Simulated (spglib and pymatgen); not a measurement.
## Co(PO₃)₂ in C2/c

```cif
data_Co8O48P16
_chemical_formula_sum 'Co8 P16 O48'
_space_group_name_H-M_alt 'C2/c'
_space_group_IT_number 15
_space_group_name_Hall '-C 2yc'
_cell_length_a 11.93096
_cell_length_b 8.37449
_cell_length_c 10.09766
_cell_angle_alpha 90.000
_cell_angle_beta 118.547
_cell_angle_gamma 90.000
loop_
_space_group_symop_operation_xyz
  'x, y, z'
  '-x, -y, -z'
  '-x, y, -z+1/2'
  'x, -y, z+1/2'
  'x+1/2, y+1/2, z'
  '-x+1/2, -y+1/2, -z'
  '-x+1/2, y+1/2, -z+1/2'
  'x+1/2, -y+1/2, z+1/2'
loop_
_atom_site_label
_atom_site_type_symbol
_atom_site_symmetry_multiplicity
_atom_site_Wyckoff_symbol
_atom_site_fract_x
_atom_site_fract_y
_atom_site_fract_z
_atom_site_occupancy
Co1 Co 4 e 0.00000 0.54950 0.25000 1
Co2 Co 4 c 0.25000 0.25000 0.00000 1
P1 P 8 f 0.00940 0.23840 0.47720 1
P2 P 8 f 0.19450 0.00810 0.69570 1
O1 O 8 f 0.03590 0.37840 0.40750 1
O2 O 8 f 0.45120 0.23800 0.08140 1
O3 O 8 f 0.07750 0.11290 0.15340 1
O4 O 8 f 0.27120 0.42250 0.15470 1
O5 O 8 f 0.29740 0.07880 0.17580 1
O6 O 8 f 0.13980 0.14130 0.56450 1
```

Q: Do the factor-group analysis of the Γ-point phonons.

A: Point group 2/m, 36 atoms in the primitive cell, 108 modes. Γ = 25Ag + 26Bg + 28Au + 29Bu. Acoustic: Au + 2Bu. IR active: 27Au + 27Bu. Raman active: 25Ag + 26Bg. Silent: none. (Labels as in phonopy's character tables, standard setting.)

Structure: Materials Project mp-541790, relaxed with DFT. By spglib and pymatgen, symprec 0.01 Å.
